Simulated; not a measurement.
## BiOBr (P4/nmm): excitons and absorption by GW and BSE

Wanted: the optical gap of BiOBr (P4/nmm), as against its quasiparticle gap.

Method: G0W0 and the Bethe-Salpeter equation on LDA, plane waves, PAW.

The database entry behind the starting cell differs from later determinations by our own check (0.1 to 0.3 % short, probably kX units), so it need not match the best structure at ambient conditions.

## 1. Starting point

Symmetry: P4/nmm, No. 129, tetragonal system. The conventional cell has a = 3.916 Å, b = 3.916 Å, c = 8.077 Å, α = 90.00°, β = 90.00°, γ = 90.00°. Nearest to Bi lie 4 O at 2.32 Å and 4 Br at 3.18 Å. Br has 4 Bi at 3.18 Å nearest. Nearest to O lie 4 Bi at 2.32 Å. Farther neighbours and most contacts between anions are not listed.

The cell and positions come from the Crystallography Open Database and are kept as given unless a step says otherwise. Spin-orbit coupling is left out unless a step names it. The default PAW set here is soft_2. Its files were made with PBE.

## 2. G0W0 for the gap opening

G0W0 replaces the xc potential by the self-energy, built once from these orbitals. Only a window of levels is corrected, while the sums run over the empty bands that the input names.

This step: G0W0 on LDA, plane waves, PAW.

Input file input.yaml:

```yaml
crystal:
  lattice:
    - [3.916, 0.0, 0.0]
    - [0.0, 3.916, 0.0]
    - [0.0, 0.0, 8.077]
  atoms:
    - { symbol: Bi, position: [0.0, 0.5, 0.154] }
    - { symbol: Bi, position: [0.5, 0.0, 0.846] }
    - { symbol: Br, position: [0.0, 0.5, 0.653] }
    - { symbol: Br, position: [0.5, 0.0, 0.347] }
    - { symbol: O, position: [0.0, 0.0, 0.0] }
    - { symbol: O, position: [0.5, 0.5, 0.0] }
kpoints:
  mp_grid: { grid: [4, 4, 2] }
hamiltonian:
  xc: lda
scf:
  occupations: { method: fixed }
gw:
  n_empty_bands: 1111
  ecut_chi: 250.0
  qp_bands: [v2, c2]
  qp_kpoints: band_edges
  screening: { model: contour_deformation }
```

The run is started by

```sh
$ dft run input.yaml --threads 3 --pin off --max-ram 64512MiB --backend cuda --events-out ev --progress --plain --runs-dir out --devices 1 --max-vram 24GiB  # rebuilt from the run's record
```

Numbers of over 12 decimals in the logs are rounded to 6 here.

The program printed:

```text
GPUs: using 1 of 1 available (devices: 1).
Engine: dft, x86_64-unknown-linux-gnu
Pseudopotentials: kind: paw
Pseudopotential: Bi, paw, valence charge 15, recommended cutoff 420 eV (normal), Bi.paw
Pseudopotential: Br, paw, valence charge 7, recommended cutoff 420 eV (normal), Br.paw
Pseudopotential: O, paw, valence charge 6, recommended cutoff 420 eV (normal), O.paw
Functional definition: SPW92
  exchange = slater_x
  correlation = pw_c
device memory: the entry about to start is reckoned to put 1.5 GiB on a device that reports 76.3 GiB free (of which the cap on the GPU budget leaves the run 24.0 GiB)
GPU FFT provider: cuFFT
GPU libraries: cuBLAS 13.8.2, cuFFT 12.4.0, cuSOLVER 12.3.4
Crystal: 6 atoms, lattice volume = 123.861 Å³
Basis set: ecut = 420 eV, 2419 PW (Γ)
Bands: 34, of which v1, the nominal top of the filled ones, is band 28 counted from 1 (27 counted from 0)
Symmetry: 16 space group operations
Space group: P4/nmm (ITA 129), of the structure as read, at distance tolerance 5.0e-5 Å
k-points: 12 of 32
Non-local potential: Bi, projectors of the file, l = 0: 2, l = 1: 2, l = 2: 2, l = 3: 2
Non-local potential: Br, projectors of the file, l = 0: 2, l = 1: 2, l = 2: 2
Non-local potential: O, projectors of the file, l = 0: 2, l = 1: 2, l = 2: 1
PAW form: soft (Blöchl's): semilocal exchange-correlation on the pseudo side does not see the compensation charge
PAW frozen core: Bi, regenerated for the run's functional, and the local potential with it (the file was generated under x = pbe(κ = 0.804, μ = 0.219515), c = pbe(β = 0.066725))
[...]
gw.qp_kpoints: band_edges: 10 of 12 stored k-points solved, in 1 pass; an edge of the gap read off the rows below is read off those points alone
    valence top: of the k-points left out ik 8 came nearest to being solved in a further pass, in band 28 (counted from 1, as in the quasiparticle table): it holds the edge there only if its correction is more favourable than any solved in that band by at least 0.804 eV; those differ by 0.200 eV
    conduction bottom: of the k-points left out ik 8 came nearest to being solved in a further pass, in band 29 (counted from 1, as in the quasiparticle table): it holds the edge there only if its correction is more favourable than any solved in that band by at least 1.867 eV; those differ by 0.174 eV
    ik  band        ε_KS         Σx   Σc(E_QP)       V_xc       Z   E_QP_lin       E_QP  E_QP is
     0    27      6.5048   -19.6303     2.4599   -16.3601  0.7461     5.6809     5.6945  root
     0    28      6.5707   -18.6337     1.8897   -15.9482  0.7561     5.7621     5.7749  root
     0    29      9.5218   -10.5123    -3.9018   -14.8926  0.8026    10.0028    10.0004  root
     0    30     10.4335   -10.8693    -3.8378   -15.1485  0.7940    10.8772    10.8749  root
     1    27      6.8204   -19.9977     2.4168   -16.7301  0.7489     5.9554     5.9697  root
     1    28      7.1240   -19.7846     1.9681   -16.9514  0.7574     6.2452     6.2590  root
     1    29      9.3333    -9.7949    -3.7171   -13.9245  0.8045     9.7475     9.7458  root
     1    30      9.6153    -9.4705    -3.9999   -13.9999  0.8087    10.1478    10.1449  root
[...]
10    27      6.4978   -19.8763     2.5936   -16.4133  0.7429     5.6116     5.6284  root
    10    28      6.4978   -19.8763     2.5936   -16.4133  0.7429     5.6116     5.6284  root
    10    29     10.5245   -10.4290    -3.8622   -14.7464  0.7990    10.9818    10.9796  root
    10    30     10.5245   -10.4290    -3.8622   -14.7464  0.7990    10.9818    10.9796  root
[key lines of the parts left out:]
SCF converged after 7 iterations
Free energy (F): -30671.888215 eV
Fermi energy:    7.174507 eV
```

Elapsed: 57 s, on 1 × NVIDIA H100 80GB HBM3 (shared by 3 runs) with 3 threads of AMD EPYC 7R13 (Zen 3), shared host; peak memory 3.9 GiB.

Numbers from this step:

| Quantity | Value |
| --- | --- |
| bands summed | 1139 |
| RPA ε∞ on this mesh (eigenvalues) | 5.565, 7.516, 7.516 |
| plane waves in the screening matrix | 1109 |
| q-points in the mesh | 32 |
| G0W0 gap on the mesh | 3.285 eV |
| k of the valence top | 0, -0.5, -0.5 |
| k of the conduction bottom | 0, 0, -0.5 |
| starting gap on the mesh | 2.159 eV |
| Z at the valence top | 0.7527 |
| Z at the conduction bottom | 0.8045 |
| least direct G0W0 gap on the computed points | 3.487 eV |

The gap on the mesh goes from 2.16 eV to 3.29 eV, a correction of +1.13 eV. Between the two edge states, bare exchange in place of the xc potential would open the gap by 7.02 eV, and correlation takes back 5.89 eV.

The least gap on the mesh changes by +1.127 eV; this is taken as a rigid shift (scissors) of the empty bands in the next step.

## 3. The Bethe-Salpeter equation

Light makes an electron and a hole together. The Bethe-Salpeter equation adds their screened attraction and their exchange, in a window of bands around the gap. The screening is rebuilt for this mesh, statically, with 201 empty bands and 150 eV, which need not match the G0W0 run that gave the shift.

This step: Bethe-Salpeter equation with static RPA screening on LDA, plane waves, PAW.

input.yaml, the sections that differ from step 2:

```yaml
kpoints:
  mp_grid: { grid: [6, 6, 4] }
gw:
  n_empty_bands: 201
  ecut_chi: 150
  qp_bands: [v1, c1]
  qp_kpoints: []
  bse:
    transition_bands: [v10, c6]
    qp_source: scissors
    spin: both
    broadening: 0.15
    e_max: 9
    de: 0.1
    n_excitons: 12
    scissors: 1.127
# crystal, hamiltonian, scf: as in step 2
```

The program printed:

```text
GPUs: using 1 of 1 available (devices: 1).
[...]
GPU FFT provider: cuFFT
GPU libraries: cuBLAS 13.8.2, cuFFT 12.4.0, cuSOLVER 12.3.4
Crystal: 6 atoms, lattice volume = 123.861 Å³
Basis set: ecut = 420 eV, 2419 PW (Γ)
Bands: 34, of which v1, the nominal top of the filled ones, is band 28 counted from 1 (27 counted from 0)
[... 1 set-up line left out ...]
[...]
k-points: 30 of 144
[...]
GPU buffer pool allocated for 39366 grid points (all kernels)
[...]
SCF iter   1: F=—  HF=-30671.933203 eV  |F-HF|=—  |Δ(HF+E_count)|=         —  Δρ=1.12e-2  dr2=1.45e-1  ethr=1.77e-3  ⟨swp⟩=4.8  Hψ=3705  notcnv=0  defer=116
[...]
SCF iter   7: F=-30671.899149 eV  HF=-30671.899149 eV  |F-HF|=9.93e-10  |Δ(HF+E_count)|=   1.44e-7  Δρ=2.54e-6  dr2=8.52e-9  ethr=1.79e-10  ⟨swp⟩=9.2  Hψ=4474  notcnv=0
SCF 1 converged in 7 iterations: F = -30671.899149 eV  dr2 = 8.52e-9
[...]
NSCF: frozen V_eff on 30 k-points, pencils in batches of 32, up to order 136
[...]
NSCF: frozen V_eff on 30 k-points
G₀W₀ screening: q 1/30
[... further progress lines ...]
BSE kernel: spin channel 1/2
BSE solve: spin channel 1/2
BSE kernel: spin channel 2/2
BSE solve: spin channel 2/2
SCF converged after 7 iterations
Free energy (F): -30671.899149 eV
[...]
Internal energy: -30671.899149 eV  (E = F + TS)
E sigma→0 (E₀):  -30671.899149 eV
Fermi energy:    7.225986 eV
[...]
--- Band table (eV; the first three rows and the last of 30) ---
  k-point 0: bands = [... 24 lower, 6.2315, 6.5007, 6.5007, 6.5690, 9.5245, 10.4354, 12.1104, 12.1104, ... 2 higher]
  k-point 1: bands = [... 24 lower, 6.2004, 6.6892, 6.6892, 6.8462, 9.3957, 10.0656, 12.0210, 12.0210, ... 2 higher]
  k-point 2: bands = [... 24 lower, 6.3015, 6.8156, 6.8156, 7.1212, 9.3357, 9.6181, 11.9350, 11.9350, ... 2 higher]
  k-point 29: bands = [... 24 lower, 6.1461, 6.1461, 6.2268, 6.2268, 11.2201, 11.2201, 12.4926, 12.4926, ... 2 higher]
--- G₀W₀: static screening alone, 144 q-points, 201 empty bands' worth ---
[...]
no quasiparticle row is asked (gw.qp_kpoints: []): no self-energy is formed
--- BSE, the full Hamiltonian: transition bands 19..34 (1-based), QP source scissors Δ = 1.1270 eV, η = 0.1500 eV ---
  direct gap over the transition bands E_g = 3.3414 eV
  independent-particle ε₂ (isotropic): the first peak in photon energy that reaches 0.5 of the largest value on the photon grid stands at 4.7000 eV
  singlet: D = 8640 transitions (at most N_k N_v N_c = 144·10·6), matrices of 74.73 MB by symmetry, their asymmetry as assembled 5.07e-18
    solver: dense (8640 poles)
    ε₂ (isotropic): the first peak in photon energy that reaches 0.5 of the largest value on the photon grid stands at 4.4000 eV
    lowest excitons Ω (binding E_g − Ω): Ω1 = 3.1383 eV (0.2031 eV) Ω2 = 3.4168 eV (-0.0754 eV) Ω3 = 3.4285 eV (-0.0871 eV)
  triplet (exchange-off; dark — its exciton energies are the physical product): D = 8640 transitions (at most N_k N_v N_c = 144·10·6), matrices of 74.73 MB by symmetry, their asymmetry as assembled 4.13e-18
    solver: dense (8640 poles)
[...]
```

It took 46 s on 1 × NVIDIA H100 80GB HBM3 (shared by 3 runs) with 3 threads; peak memory 2.7 GiB; 1.9 min of CPU time.

This step gave:

* RPA ε∞ on this mesh (eigenvalues): 5.416, 7.324, 7.324
* lowest singlet exciton: 3.138 eV
* binding of the lowest state below the direct gap: 0.2031 eV
* first strong exciton (over a fiftieth of the strongest listed): 3.417 eV
* direct gap of the transition levels: 3.341 eV
* transitions in the window: 8640
* lowest triplet exciton: 3.132 eV
* triplet binding: 0.2099 eV

The binding is 0.85 times the screened Coulomb term of one mesh cell (0.24 eV), so it is not shown settled.

The lowest singlet stands at 3.138 eV, 0.203 eV under the least direct gap on its mesh.

Singlet. Lines of the exciton spectrum (strongest = 100):

| position (eV) | lines merged | label | weight, relative |
| --- | --- | --- | --- |
| 3.138 | 1 | binding 0.203 eV | 0.0 |
| 3.417 | 1 | 0.075 eV above the gap | 34 |
| 3.429 | 2 | 0.087 eV above the gap | 0.0 |
| 3.485 | 1 | 0.144 eV above the gap | 2.3 |
| 3.487 | 1 | 0.146 eV above the gap | 0.0 |
| 3.623 | 2 | 0.281 eV above the gap | 100 |
| 3.646 | 2 | 0.304 eV above the gap | 0.0 |
| 3.732 | 2 | 0.391 eV above the gap | 36 |

Labels count from the least direct gap. A state built on deeper or higher bands can be bound though it lies near or above that gap.

The ε₂ has structure finer than the step of the table below, so its rows give means over 0.25 eV, whole bins alone (the curve runs from 0 to 9 eV). Peaks (eV: height): BSE xx=yy 4.400: 18.3, 4.800: 17.9; BSE zz 4.400: 6.68, 5.200: 8.13; no interaction, no local fields xx=yy 6.000: 15.5; no interaction, no local fields zz 5.500: 10.7, 6.300: 9.83.

Lorentzian half-width 0.15 eV; transition window only. Limits: finite bands, cutoff and mesh; no spin-orbit coupling; exciton not shown settled in the k mesh. The ε₂ by photon energy; means over each step:

| photon energy (eV) | BSE xx=yy | BSE zz | no interaction, no local fields xx=yy | no interaction, no local fields zz |
| --- | --- | --- | --- | --- |
| 0.25 | 0.0170 | 0.00751 | 0.0107 | 0.00736 |
| 0.50 | 0.0346 | 0.0153 | 0.0217 | 0.0149 |
| 0.75 | 0.0534 | 0.0235 | 0.0333 | 0.0228 |
| 1.00 | 0.0743 | 0.0326 | 0.0458 | 0.0314 |
| 1.25 | 0.0981 | 0.0429 | 0.0596 | 0.0409 |
| 1.50 | 0.126 | 0.0551 | 0.0753 | 0.0516 |
| 1.75 | 0.161 | 0.0699 | 0.0936 | 0.0642 |
| 2.00 | 0.205 | 0.0889 | 0.116 | 0.0793 |
| 2.25 | 0.264 | 0.115 | 0.143 | 0.0981 |
| 2.50 | 0.346 | 0.152 | 0.177 | 0.123 |
| 2.75 | 0.471 | 0.216 | 0.224 | 0.157 |
| 3.00 | 0.685 | 0.363 | 0.291 | 0.212 |
| 3.25 | 1.15 | 0.901 | 0.398 | 0.328 |
| 3.50 | 2.60 | 1.32 | 0.619 | 0.704 |
| 3.75 | 4.38 | 1.15 | 1.24 | 0.879 |
| 4.00 | 8.55 | 2.10 | 1.91 | 0.907 |
| 4.25 | 16.2 | 4.55 | 3.13 | 1.67 |
| 4.50 | 15.5 | 6.13 | 5.89 | 3.80 |
| 4.75 | 16.4 | 5.57 | 9.21 | 6.00 |
| 5.00 | 16.3 | 6.84 | 10.2 | 5.97 |
| 5.25 | 15.8 | 7.52 | 11.3 | 6.91 |
| 5.50 | 14.8 | 5.61 | 12.8 | 9.89 |
| 5.75 | 11.1 | 5.07 | 14.7 | 9.40 |
| 6.00 | 8.48 | 5.50 | 15.4 | 8.63 |
| 6.25 | 6.98 | 5.03 | 14.3 | 9.46 |
| 6.50 | 5.69 | 5.13 | 12.8 | 8.87 |
| 6.75 | 5.08 | 4.86 | 9.62 | 7.53 |
| 7.00 | 4.21 | 4.34 | 8.87 | 7.78 |
| 7.25 | 3.38 | 3.61 | 8.32 | 7.41 |
| 7.50 | 2.78 | 3.02 | 6.44 | 5.89 |
| 7.75 | 2.23 | 2.88 | 5.21 | 4.15 |
| 8.00 | 1.92 | 2.74 | 4.43 | 3.99 |
| 8.25 | 1.42 | 2.38 | 3.78 | 3.57 |
| 8.50 | 1.01 | 2.54 | 3.23 | 3.11 |
| 8.75 | 0.878 | 2.73 | 2.27 | 2.60 |

## 4. What came out

```
direct gap of the transition levels                            : 3.341 eV
lowest singlet exciton                                         : 3.138 eV (not shown settled in the k mesh)
binding of the lowest state below the direct gap               : 0.203 eV (not shown settled in the k mesh)
first strong exciton (over a fiftieth of the strongest listed) : 3.417 eV (not shown settled in the k mesh)
lowest triplet exciton                                         : 3.132 eV (not shown settled in the k mesh)
BSE settings                                                   : 6×6×4 mesh, bands v10 to c6, scissors 1.127 eV, screening to 150 eV, broadening 0.15 eV
known limits                                                   : not at the basis limit; no spin-orbit coupling; coarse k mesh
```

What this shows: The lowest singlet lies at 3.138 eV, 0.203 eV below the direct gap of 3.341 eV; it is dark (under 2 % of the strongest listed), and the first strong state is at 3.417 eV, above the gap. The lowest triplet lies 7 meV below the lowest singlet, which need not be its partner. Averaged over the axes and within the window, the tallest peak of ε₂ lies at 5.9 eV without the electron-hole interaction and at 4.4 eV with it (not always the same feature), and its height goes from 13 to 14; the share of the area under ε₂ that lies below the direct gap goes from 1 % (broadening alone) to 2 %. One cell of this mesh carries a screened Coulomb term of about 0.24 eV (Madelung constant of a cube times e² over ε∞ and the supercell's size, a rough estimate for this lattice), and the binding is 0.85 times that, so much of it may be the mesh's own, and it is not shown settled. A rigid shift treats all transitions alike. In the G0W0 table the openings from the upper filled bands to the empty bands at the same k run from +1.18 to +1.47 eV (median +1.32), where the shift is +1.13 eV, so peaks stand off by such differences. Screening is static and electronic alone, with no phonons, and the spectrum holds only transitions inside the band window. The 4×4×2 mesh is coarse for this cell (its supercell is 16 Å along the shortest edge). The RPA ε∞ on it, from the LDA start, is 5.56 and 7.52; such meshes misread the long-range screening, most where the gap is narrow. Where an edge is built on 6p states of lead, bismuth or thallium, scalar-relativistic gaps usually stand too wide, by a few tenths to over one eV. The many-body steps are scalar-relativistic: spin-orbit coupling is not in them.

[Paths, hosts, dates, memory and timing lines, banners, echoed tables and standing remarks are left out of the program output.]

[Logs are printed without paths, hosts, clocks, repeated set-up lines and the standing remarks that a program may print on its own settings, such as how far it seeks lower states.]

[Runs of the session that timed out or met a known fault of the program may be left out.]

[Cells called generated may have been cut or substituted from an entry of the Crystallography Open Database or the Materials Project.]

[Hosts, paths, dates, database ids (printed as entryN), source tags and the programs' standing remarks are cut or masked in the printed files.]
